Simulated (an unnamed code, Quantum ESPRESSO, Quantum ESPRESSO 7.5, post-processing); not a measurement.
**2H-VOSe, 1 layer in an electric field**

How does 2H-VOSe, 1 layer respond to a gate-like field without added charge?

Method: plane-wave DFT, PBE, GBRV ultrasoft pseudopotentials (geometry and cross-check by the unnamed code with PAW datasets; geometry under PBE), in Quantum ESPRESSO 7.5.

### Step 1. The starting structure

The cell holds 3 atoms: 1 Se, 1 V and 1 O. Its edges and angles: a = 3.073 Å, b = 3.073 Å, c = 19.938 Å, α = 90.0°, β = 90.0°, γ = 120.0°. It derives from VOSe. Vacuum lies along c.

This sheet is a model structure: its symmetry is held, and its stability is not tested here.

### Step 2. Relaxation with the unnamed code

The geometry comes first, from a plane-wave PAW code, so that the later runs on this slab share one structure.

The input, input.yaml:

```yaml
crystal:
  lattice:
    - [3.072714, 0.0, 0.0]
    - [-1.536357, 2.6610483826, 0.0]
    - [0.0, 0.0, 19.9378148083]
  atoms:
    - { symbol: Se, position: [0.3333333333, 0.6666666667, 0.4263255568] }
    - { symbol: V, position: [0.0, 0.0, 0.5214530068], spin: 1.0 }
    - { symbol: O, position: [0.3333333333, 0.6666666667, 0.5736744432] }
magnetization:
  spin_polarized: true
kpoints:
  mp_grid: { grid: [12, 12, 1] }
hamiltonian:
  xc: pbe
scf:
  occupations: { method: fermi_dirac, width: 0.05 }
  convergence: { dr2_threshold: 1.0e-08 }
efield:
  axis: 3
  dipole_correction: true
  ramp_position: 0.97
  ramp_width: 0.04
relax:
  f_tol: 0.01
  cell: { fix: [c, alpha, beta] }
output:
  write_potential: true
  write_density: true
  volumetric_format: npy
```

Launch:

```sh
> dft run input.yaml --threads 4 --pin off --max-ram 8192MiB --backend cpu --events-out ev --progress --plain --runs-dir out
```

Then come: self-consistent run: no field; electrostatic potential; band structure: no field; self-consistent run: field 0.1 V/Å; SCF with pw.x: field 0.2 V/Å; potential by pp.x; band structure: field 0.2 V/Å; SCF with pw.x: field -0.2 V/Å; bands along a path: field -0.2 V/Å; valence density; charge moved by a field of 0.2 V/Å; polarisability from the dipole between 0 and 0.1 V/A; dipole against field; the same in the unnamed code: field 0.1 V/Å; the same in the unnamed code: field -0.1 V/Å; dipole against field, the unnamed code; ground state, with mixing_mode = TF, mixing_beta = 0.1 and electron_maxstep = 60; A check by hand. Settings of the main run: tefield on, dipfield on, cutoff 40 Ry, smearing, fd smearing, smearing width 0.004 Ry, edir 3, emaxpos 0.97, eopreg 0.04, eamp 0 Hartree a.u., nspin 2, starting magnetization(2) 0.17, SCF threshold 1.00e-9 Ry, gbrv-pbe-1.5 potentials, collinear spin, 12×12×1 k-mesh, mpi ranks 4, pools 4, omp threads 1, starting moments 0 1 0 μB.

**Question.** What will these runs give for the polarisability along the normal, a cell; and sheet polarisability 4πα/A?

The sheet answers a field with a polarisability of 2.81 Å³ a cell, or 4πα/A = 4.43 Å (PBE, GBRV ultrasoft). In pw.x the dipole follows the field linearly over the range tried. A perfect conductor 4.43 Å thick would screen alike; the outer atoms lie 2.69 Å apart. At 0.1 V/Å the sheet takes 0.443 eV off the potential drop.

| Item | Value |
| --- | --- |
| polarisability along the normal, a cell | 2.81 Å³ |
| sheet polarisability 4πα/A | 4.43 Å |
| dipole without a field | -0.0479 e·Å |

Quantum ESPRESSO and the unnamed code give 2.809 and 2.812 Å³ for the polarisability (pw.x from 0 and 0.1 V/Å, the unnamed code from ±0.1 V/Å), which agree. The ions stay at their zero-field places, so this is the electrons' response alone. Without a field the sheet has no gap. Spin-orbit coupling is left out; depending on the atoms that carry the levels of interest, it can split and shift them by tens to hundreds of meV.

Wall times in the study that this comes from, which may hold more runs than are used here (VSeO, 3 atoms), on shared hosts:

| program | run | level | k-mesh | cutoff | hardware | runs | wall time |
| --- | --- | --- | --- | --- | --- | --- | --- |
| unnamed code | cell relaxation | PBE, spin-polarised | 12×12×1 | 420 eV | 4 threads of Arm Neoverse V2 | 1 | 27 s |
| unnamed code | SCF | PBE, spin-polarised | 12×12×1 | 420 eV | 4 threads of Arm Neoverse V2 | 2 | 4.9 s each |

Each time is that of one step. Some steps read the files of earlier runs, which need not all be listed here.

[Logs are printed without paths, hosts, clocks, repeated set-up lines and the standing remarks that a program may print on its own settings, such as how far it seeks lower states.]

[Hosts, paths, dates, database ids (printed as entryN), source tags and the programs' standing remarks are cut or masked in the printed files.]

[Maps of the electrostatic potential energy from the unnamed code leave out the sawtooth potential of an applied field or a dipole correction, so their vacuum need not be flat; planar profiles and work functions include it.]
